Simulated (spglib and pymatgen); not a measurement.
NdPt₃ is modelled in the cubic space group Pm-3m (No. 221), the Cu3Au type structure, Pearson symbol cP4. Cell: a = b = c = 4.179 Å, α = β = γ = 90.00°. Nd on 1a is coordinated by 12 Pt at 2.955 Å and 6 Nd at 4.179 Å. Pt on 3c is coordinated by 8 Pt at 2.955 Å and 4 Nd at 2.955 Å (cuboctahedral). (Neighbours: up to the widest gap in distance over summed covalent radii, below 1.35, at either atom.)

Which lines does a powder of this crystal give with neutron radiation (λ = 1.5401 Å)?

Simulated powder pattern, neutron, λ = 1.5401 Å (kinematic, ideal powder, no thermal factors, coherent scattering alone; the 30 strongest lines at most, above 1 %, up to 2θ = 90°):

```
2θ (°)  d (Å)  I/Imax (%)    hkl
------  -----  ----------  -----
37.23   2.412         100  (111)
43.26   2.089          57  (200)
62.83   1.477          62  (220)
75.35   1.260          98  (311)
79.34   1.206          31  (222)
```

Structure: Materials Project mp-569120, relaxed with DFT. Worked out with spglib and pymatgen to 0.01 Å.
